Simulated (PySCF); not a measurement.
Gas-phase reaction: 2 SiI2 + N ⇌ SiI4 + SiN

Method: PySCF energies (xtb for GFN2) plus ideal-gas RRHO corrections (1 bar). † marks an energy on the PBE0/def2-TZVP geometry and frequencies; other levels use their own. Open shells (unrestricted): N (multiplicity 4), SiN (multiplicity 2); the rest are closed-shell singlets. GFN2 has no spin-polarisation term. I: scalar-relativistic def2 core potential, no spin-orbit coupling.

GFN2-xTB gives ΔH°(298 K) = -651 kJ.

What do PBE0/def2-QZVP†, ωB97X-V/def2-TZVP†, PBE/def2-TZVP† give?

PBE0/def2-QZVP†: -274 kJ; ωB97X-V/def2-TZVP†: -303 kJ; PBE/def2-TZVP†: -304 kJ. For scale, ΔH°(298 K) is -651 kJ at this level, -283 kJ at ωB97M-V/def2-TZVP†, and runs from -651 to -251 kJ over the 12 levels computed († marks an energy on the PBE0/def2-TZVP geometry).
